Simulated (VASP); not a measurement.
# InNi2SbO6: structure and properties in VASP, part 10 of 12

Wanted: the relaxed cell of InNi2SbO6 and its properties. The start is a computed cell from the Materials Project.

VASP 6.6.1; PBEsol, DFT+U (Ni d 5 eV), spin-polarised from an antiferromagnetic start; plane waves and PAW (In_d, Ni, Sb, O).

Still holding for the runs below: The magnetic state follows from one typed start and may not be the lowest.

So far, gap on the k-mesh (eV): step 2 (full relaxation (PBEsol + U)) 1.58; step 6 (density of states (PBEsol + U)) 1.57; step 8 (volume scan with PBEsol + U, volume scale 0.94) 1.94; step 9 (volume scan with PBEsol + U, volume scale 0.96) 1.81.

### 12. Volume scan with PBEsol + U, volume scale 1.02

INCAR reads:

```
SYSTEM = InNi2SbO6
PREC = Accurate
ENCUT = 520
EDIFF = 1E-06
NELM = 100
ISMEAR = 0
SIGMA = 0.05
LREAL = .FALSE.
ALGO = Normal
GGA = PS
NBANDS = 53
ISPIN = 2
MAGMOM = 0.003 1.701 -1.707 -0.003 0.005 0.005 0.005 -0.004 -0.004 -0.004
LDAU = .TRUE.
LDAUTYPE = 2
LDAUL = -1 2 -1 -1
LDAUU = 0 5 0 0
LDAUJ = 0 0 0 0
LDAUPRINT = 1
LASPH = .TRUE.
LMAXMIX = 4
LORBIT = 11
LWAVE = .FALSE.
LCHARG = .FALSE.
KPAR = 8
ISIF = 2
```

POSCAR reads:

```
InNi2SbO6
1.0
    2.6163191594      1.5105802936      4.6911160683
   -2.6163604884      1.5105087097      4.6911160683
    0.0000413290     -3.0210890033      4.6911160683
In Ni Sb O
1 2 1 6
Direct
    0.2065022235      0.2065022235      0.2065022235
    0.9995977795      0.9995977795      0.9995977795
    0.4944975019      0.4944975019      0.4944975019
    0.6966819362      0.6966819362      0.6966819362
    0.7827743529      0.0912585939      0.4079672835
    0.0912585939      0.4079672835      0.7827743529
    0.4079672835      0.7827743529      0.0912585939
    0.2966428013      0.8790321600      0.6214436973
    0.8790321600      0.6214436973      0.2966428013
    0.6214436973      0.2966428013      0.8790321600
```

KPOINTS reads:

```
Automatic mesh
0
Gamma
6 6 6
0 0 0
```

Potentials, in the order of the species: In_d, Ni, Sb and O (PBE family, release 64).

Run with:

```sh
$ mpirun -np 8 vasp_std
```

What it wrote:

```text
[... set-up lines as in an earlier step ...]
 entering main loop
       N       E                     dE             d eps       ncg     rms          rms(c)
DAV:   1     0.896254285000E+03    0.89625E+03   -0.32744E+04  8541   0.170E+03
DAV:   2     0.889409018194E+02   -0.80731E+03   -0.74520E+03  9024   0.468E+02
DAV:   3    -0.574878820384E+02   -0.14643E+03   -0.14111E+03  9479   0.200E+02
DAV:   4    -0.661399551048E+02   -0.86521E+01   -0.85070E+01 10395   0.509E+01
[...]
DAV:  21    -0.604255420307E+02   -0.22540E-05   -0.72311E-06  6371   0.206E-02    0.243E-03
DAV:  22    -0.604255431966E+02   -0.11658E-05   -0.53849E-06  6613   0.177E-02    0.150E-03
DAV:  23    -0.604255435458E+02   -0.34925E-06   -0.17245E-06  6245   0.918E-03
   1 F= -.60425544E+02 E0= -.60425544E+02  d E =-.426133E-14  mag=     0.0000
```

Elapsed: 65 s, on 8 MPI ranks of Intel Xeon 6975P-C (Granite Rapids), shared host; peak memory 4.6 GiB; 8.5 min of CPU time.

Parts of OUTCAR (step 12):

```text
  Total       -2.6387708     -2.6387708     -2.4302418     -0.0003390      0.0000000     -0.0000000
  in kB      -38.0064363    -38.0064363    -35.0029753     -0.0048833      0.0000000     -0.0000000
  external PRESSURE =     -37.0052826 kB  Pullay stress =       0.0000000 kB

 POSITION                                       TOTAL-FORCE (eV/Angst)
 -----------------------------------------------------------------------------------
      0.00000     -0.00000      2.90618        -0.000000     -0.000000     -0.004615
      0.00000     -0.00000     14.06769         0.000000     -0.000000      0.011685
      0.00000     -0.00000      6.95924         0.000000     -0.000000      0.023409
      0.00000      0.00000      9.80465        -0.000000     -0.000000     -0.077909
      1.80924      0.08778      6.01401         0.074551     -0.054970     -0.042373
     -0.82860     -1.61074      6.01401        -0.084881     -0.037078     -0.042373
     -0.98064      1.52295      6.01401         0.010330      0.092048     -0.042373
     -1.52373     -0.10155      8.43049         0.068325      0.047268      0.058183
      0.67392      1.37036      8.43049         0.006772     -0.082805      0.058183
      0.84981     -1.26881      8.43049        -0.075097      0.035537      0.058183
 -----------------------------------------------------------------------------------
    total drift:                               -0.000000     -0.000000      0.000565

  FREE ENERGIE OF THE ION-ELECTRON SYSTEM (eV)
  ---------------------------------------------------
  free  energy   TOTEN  =       -60.4255435458 eV

  energy  without entropy=      -60.4255435458  energy(sigma->0) =      -60.42554355

 magnetization (x)
# of ion       s       p       d       tot
------------------------------------------
    1        0.002   0.001   0.001   0.003
    2        0.002   0.001   1.703   1.706
    3       -0.003  -0.001  -1.708  -1.712
    4       -0.002  -0.000  -0.001  -0.003
    5       -0.001   0.006   0.000   0.005
    6       -0.001   0.006   0.000   0.005
    7       -0.001   0.006   0.000   0.005
    8        0.001  -0.005   0.000  -0.004
    9        0.001  -0.005   0.000  -0.004
   10        0.001  -0.005   0.000  -0.004
--------------------------------------------------
tot          0.000   0.004  -0.005  -0.001

[... 1 part as in an earlier step ...]

[... 2 further parts left out ...]
[key lines of the parts left out:]
E-fermi :   5.8676
```

The pressure falls from -0.01 to -3.70 GPa.

The run ends at a pressure of -3.70 GPa, with forces up to 0.10 eV/Å.

### 13. Volume scan with PBEsol + U, volume scale 1.04

INCAR is that of step 12.

Changes to POSCAR since step 12:

```diff
@@ -2,5 +2,5 @@
 1.0
-    2.6163191594      1.5105802936      4.6911160683
-   -2.6163604884      1.5105087097      4.6911160683
-    0.0000413290     -3.0210890033      4.6911160683
+    2.6333087209      1.5203895314      4.7215787146
+   -2.6333503183      1.5203174827      4.7215787146
+    0.0000415974     -3.0407070140      4.7215787146
 In Ni Sb O
```

KPOINTS is that of step 12.

Run with:

```sh
$ mpirun -np 8 vasp_std
```

What it wrote:

```text
[... set-up lines as in an earlier step ...]
 entering main loop
       N       E                     dE             d eps       ncg     rms          rms(c)
DAV:   1     0.893146040668E+03    0.89315E+03   -0.32831E+04  8528   0.169E+03
DAV:   2     0.881393263259E+02   -0.80501E+03   -0.74201E+03  9048   0.466E+02
DAV:   3    -0.574850698347E+02   -0.14562E+03   -0.14025E+03  9522   0.199E+02
DAV:   4    -0.661512627076E+02   -0.86662E+01   -0.85163E+01 10344   0.509E+01
[...]
DAV:  21    -0.603553283262E+02   -0.30032E-05   -0.96657E-06  6662   0.247E-02    0.266E-03
DAV:  22    -0.603553296684E+02   -0.13421E-05   -0.53299E-06  6846   0.180E-02    0.175E-03
DAV:  23    -0.603553301509E+02   -0.48256E-06   -0.20675E-06  6159   0.110E-02
   1 F= -.60355330E+02 E0= -.60355330E+02  d E =-.422416E-15  mag=    -0.0000
```

Elapsed: 67 s, on 8 MPI ranks; peak memory 4.6 GiB; 8.7 min of CPU time.

From OUTCAR (step 13):

```text
  Total       -5.0930766     -5.0930766     -4.6681309     -0.0003651     -0.0000000      0.0000000
  in kB      -71.9453149    -71.9453149    -65.9424884     -0.0051571     -0.0000000      0.0000000
  external PRESSURE =     -69.9443727 kB  Pullay stress =       0.0000000 kB

 POSITION                                       TOTAL-FORCE (eV/Angst)
 -----------------------------------------------------------------------------------
     -0.00000      0.00000      2.92505         0.000000     -0.000000     -0.013238
     -0.00000      0.00000     14.15904         0.000000      0.000000      0.020285
     -0.00000      0.00000      7.00443         0.000000      0.000000      0.052404
     -0.00000      0.00000      9.86832         0.000000     -0.000000     -0.150759
      1.82099      0.08835      6.05306         0.137374     -0.105095     -0.080359
     -0.83398     -1.62120      6.05306        -0.159702     -0.066422     -0.080359
     -0.98701      1.53284      6.05306         0.022328      0.171516     -0.080359
     -1.53362     -0.10221      8.48524         0.131499      0.092886      0.110795
      0.67830      1.37926      8.48524         0.014692     -0.160324      0.110795
      0.85533     -1.27705      8.48524        -0.146191      0.067438      0.110795
 -----------------------------------------------------------------------------------
    total drift:                               -0.000000     -0.000000     -0.000367

  FREE ENERGIE OF THE ION-ELECTRON SYSTEM (eV)
  ---------------------------------------------------
  free  energy   TOTEN  =       -60.3553301509 eV

  energy  without entropy=      -60.3553301509  energy(sigma->0) =      -60.35533015

 magnetization (x)
# of ion       s       p       d       tot
------------------------------------------
    1        0.002   0.001   0.001   0.003
    2        0.002   0.001   1.707   1.710
    3       -0.003  -0.001  -1.712  -1.715
    4       -0.002  -0.000  -0.001  -0.003
    5       -0.001   0.006   0.000   0.005
    6       -0.001   0.006   0.000   0.005
    7       -0.001   0.006   0.000   0.005
    8        0.001  -0.005   0.000  -0.004
    9        0.001  -0.005   0.000  -0.004
   10        0.001  -0.005   0.000  -0.004
--------------------------------------------------
tot          0.000   0.004  -0.005  -0.000

[... 1 part as in an earlier step ...]

[... 2 further parts left out ...]
[key lines of the parts left out:]
E-fermi :   5.6166
```

The pressure falls from -3.70 to -6.99 GPa.

The run ends at a pressure of -6.99 GPa, with forces up to 0.20 eV/Å.

### 14. Volume scan with PBEsol + U, volume scale 1.06

A prediction first. A parabola through the 6 pressures of evenly scaled cells so far, P = -0.02 -196.1 t +475 t² GPa with t = ln(V/V₁) and V₁ the volume at scale 1, gives -9.84 GPa at t = +0.0583.

INCAR is that of step 13.

Changes to POSCAR since step 13:

```diff
@@ -2,5 +2,5 @@
 1.0
-    2.6333087209      1.5203895314      4.7215787146
-   -2.6333503183      1.5203174827      4.7215787146
-    0.0000415974     -3.0407070140      4.7215787146
+    2.6500818401      1.5300738022      4.7516532752
+   -2.6501237025      1.5300012946      4.7516532752
+    0.0000418623     -3.0600750968      4.7516532752
 In Ni Sb O
```

KPOINTS is that of step 13.

Run with:

```sh
$ mpirun -np 8 vasp_std
```

What it wrote:

```text
[... set-up lines as in an earlier step ...]
 entering main loop
       N       E                     dE             d eps       ncg     rms          rms(c)
DAV:   1     0.891482992217E+03    0.89148E+03   -0.32728E+04  8488   0.169E+03
DAV:   2     0.894923914915E+02   -0.80199E+03   -0.73966E+03  9024   0.464E+02
DAV:   3    -0.572186044799E+02   -0.14671E+03   -0.14121E+03  9550   0.199E+02
DAV:   4    -0.661474824054E+02   -0.89289E+01   -0.87650E+01 10323   0.513E+01
[...]
DAV:  21    -0.602427101017E+02   -0.31906E-05   -0.83729E-06  6426   0.244E-02    0.287E-03
DAV:  22    -0.602427118182E+02   -0.17165E-05   -0.64427E-06  6989   0.205E-02    0.199E-03
DAV:  23    -0.602427124221E+02   -0.60397E-06   -0.24086E-06  6558   0.122E-02
   1 F= -.60242712E+02 E0= -.60242712E+02  d E =-.182596E-15  mag=    -0.0000
```

Run time: 68 s. Hardware: 8 MPI ranks; peak memory 4.6 GiB; 8.9 min of CPU time.

From OUTCAR (step 14):

```text
  Total       -7.3755859     -7.3755859     -6.7494455     -0.0003918      0.0000000      0.0000000
  in kB     -102.2224562   -102.2224562    -93.5444189     -0.0054301      0.0000000      0.0000000
  external PRESSURE =     -99.3297771 kB  Pullay stress =       0.0000000 kB

 POSITION                                       TOTAL-FORCE (eV/Angst)
 -----------------------------------------------------------------------------------
     -0.00000      0.00000      2.94368         0.000000     -0.000000     -0.020256
     -0.00000      0.00000     14.24923        -0.000000     -0.000000      0.028415
     -0.00000      0.00000      7.04904        -0.000000     -0.000000      0.078912
     -0.00000      0.00000      9.93117         0.000000     -0.000000     -0.215497
      1.83259      0.08892      6.09162         0.194137     -0.149628     -0.115204
     -0.83929     -1.63153      6.09162        -0.226650     -0.093313     -0.115204
     -0.99330      1.54261      6.09162         0.032513      0.242941     -0.115204
     -1.54339     -0.10286      8.53928         0.189045      0.134018      0.158012
      0.68262      1.38804      8.53928         0.021541     -0.230727      0.158012
      0.86077     -1.28519      8.53928        -0.210586      0.096709      0.158012
 -----------------------------------------------------------------------------------
    total drift:                               -0.000000     -0.000000     -0.000589

  FREE ENERGIE OF THE ION-ELECTRON SYSTEM (eV)
  ---------------------------------------------------
  free  energy   TOTEN  =       -60.2427124221 eV

  energy  without entropy=      -60.2427124221  energy(sigma->0) =      -60.24271242

 magnetization (x)
# of ion       s       p       d       tot
------------------------------------------
    1        0.002   0.001   0.001   0.003
    2        0.003   0.001   1.711   1.714
    3       -0.003  -0.001  -1.715  -1.719
    4       -0.002  -0.000  -0.001  -0.003
    5       -0.001   0.006   0.000   0.005
    6       -0.001   0.006   0.000   0.005
    7       -0.001   0.006   0.000   0.005
    8        0.001  -0.005   0.000  -0.004
    9        0.001  -0.005   0.000  -0.004
   10        0.001  -0.005   0.000  -0.004
--------------------------------------------------
tot          0.001   0.004  -0.004  -0.000

[... 1 part as in an earlier step ...]

[... 2 further parts left out ...]
[key lines of the parts left out:]
E-fermi :   5.3699
```

The pressure falls from -6.99 to -9.93 GPa. The parabola predicted -9.84 GPa, +0.10 GPa off.

### 15. The series together

Times are for 8 MPI ranks of Intel Xeon 6975P-C (Granite Rapids), shared host. The series side by side:

| no. | volume scale | energy above the lowest point (meV/atom) | pressure (GPa) | gap on the k-mesh (eV) | time | memory (GiB) |
| --- | --- | --- | --- | --- | --- | --- |
| 1 | 0.94 | 27.83 | 13.95 | 1.938 | 49 s | 4.2 |
| 2 | 0.96 | 12.11 | 8.759 | 1.811 | 60 s | 4.5 |
| 3 | 0.98 | 3.07 | 4.127 | 1.692 | 62 s | 4.5 |
| 4 | 1 | 0 | -0.005509 | 1.578 | 64 s | 4.6 |
| 5 | 1.02 | 2.26 | -3.701 | 1.470 | 65 s | 4.6 |
| 6 | 1.04 | 9.28 | -6.994 | 1.368 | 67 s | 4.6 |
| 7 | 1.06 | 20.54 | -9.933 | 1.271 | 68 s | 4.6 |

### 16. Fit for PBEsol + U

This step: Birch-Murnaghan fit, PBEsol, DFT+U (Ni d 5 eV); plane waves and PAW (VASP 6.6.1).

No new run; the numbers come from the runs before.

Numbers from this step:

```
pressure derivative of the bulk modulus : 4.666
r.m.s. error of the fit                 : 1.72e-6 eV/atom
minimum inside the sampled range        : yes
bulk modulus                            : 194.4 GPa
equilibrium volume of the fit           : 10.92 Å³/atom
```

Energy above the fitted minimum against volume:

| volume (Å³/atom) | energy above the fitted minimum (eV/atom) |
| --- | --- |
| 10.251 | 0.0278 |
| 10.470 | 0.0121 |
| 10.688 | 0.00308 |
| 10.906 | 7.3e-6 |
| 11.124 | 0.00227 |
| 11.342 | 0.00929 |
| 11.560 | 0.0205 |

The fitted volume lies +0.11 % from the relaxed one. At a finite cutoff and mesh the minimum of the energy and the zero of the stress don't quite coincide, and the relaxation stops at a threshold. The atoms bear forces along the scan, since they were held; freeing them would lower the modulus.

(Continued in part 11 of 12.)

[Lines on the potential files, build, host, timing and source positions are cut from VASP's logs without a mark.]

[Logs are printed without paths, hosts, clocks, repeated set-up lines and the standing remarks that a program may print on its own settings, such as how far it seeks lower states.]

[Hosts, paths, dates, database ids (printed as entryN), source tags and the programs' standing remarks are cut or masked in the printed files.]

[A measured line is paired with the nearest computed mode of its activity, which favours agreement.]

[In band tables of VASP the shares of atoms and orbitals are scaled to a sum of 1 inside the atoms' spheres.]
